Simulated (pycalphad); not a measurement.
Computed with pycalphad from the COST 507 light-alloy database (1999), at 1 atm. The data set is of 1999 and partly superseded. Phase fractions are per mole of atoms.

Q: Give the equilibrium state of Ta-0.6Al (at.%) at 550 K.

A: bcc, fraction 0.982, with 0.12 Al at.%; SIGMA, fraction 0.018, with 26.7 Al at.%.

Database names, with the compositions (at.%) that they take in these runs: SIGMA: Ta 73 Al 27.
